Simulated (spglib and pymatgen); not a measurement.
Here is the system:

```
K(CoSe)2
1.0
   -1.94880     1.94880     6.67027
    1.94880    -1.94880     6.67027
    1.94880     1.94880    -6.67027
K Co Se
1 2 2
Direct
  0.00000   0.00000   0.00000
  0.25000   0.75000   0.50000
  0.75000   0.25000   0.50000
  0.34907   0.34907   0.00000
  0.65093   0.65093   0.00000
```

Problem. Reduce this cell to its standard setting and name the space group.

Solution. Tetragonal, point group 4/mmm, Pearson symbol tI10; the primitive cell holds 5 atoms. Sites, in one of the equivalent choices of origin:

Space group I4/mmm (No. 139); a = 3.8976 Å, b = 3.8976 Å, c = 13.3405 Å, α = 90.00°, β = 90.00°, γ = 90.00°

| atom | site | symmetry | x | y | z |
|---|---|---|---|---|---|
| K | 2a | 4/mmm | 0.0000 | 0.0000 | 0.0000 |
| Co | 4d | -4m2 | 0.0000 | 0.5000 | 0.2500 |
| Se | 4e | 4mm | 0.0000 | 0.0000 | 0.3491 |

The structure is the DFT-relaxed one (GGA, GGA+U or r2SCAN) of Materials Project entry mp-4668. Analysis: spglib and pymatgen, 0.01 Å.
